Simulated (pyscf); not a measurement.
Optimised with ωB97X-D3(BJ)/def2-SVP in PySCF.

**Question.** For HO–SiH(SiH₃)–GeH₃ (SMILES O[SiH]([SiH3])[GeH3]) + H₂ (SMILES [H][H]) + HF (SMILES F) → H₃Si–SiH₂–GeH₃ (SMILES [SiH3][SiH2][GeH3]) + H₂O (SMILES O) + HF (SMILES F), a multi-bond step (singlet surface; O–Si, H–H, F–H broken, H–Si, H–O, F–H formed), PBE/def2-TZVP gives ΔE‡ = 1.09 eV and ΔE = +0.49 eV (zero: the separated reactants). In which direction and how far do r²SCAN/def2-TZVP, B3LYP-D3(BJ)/def2-TZVP, ωB97M-D3(BJ)/def2-TZVP move these?

**Answer.** r²SCAN: ΔE‡ = 1.22 eV, ΔE = +0.59 eV; B3LYP-D3(BJ): ΔE‡ = 1.37 eV, ΔE = +0.58 eV; ωB97M-D3(BJ): ΔE‡ = 1.42 eV, ΔE = +0.54 eV. PBE's barrier lies under all of them, by 0.13 to 0.34 eV. Its reaction energy lies under all of them, by 0.05 to 0.09 eV. On the reactant side the descent ends in a bound adduct (not fully relaxed), 0.46 eV under the separated species and 1.91 eV under the saddle at ωB97X-D3(BJ)/def2-TZVP. On the product side the descent ends in a complex, 0.34 eV under the separated species and 1.24 eV under the saddle at ωB97X-D3(BJ)/def2-TZVP. One saddle was located; it need not be the lowest between these sides. Elements up to Kr have no core potential and no relativistic terms here.
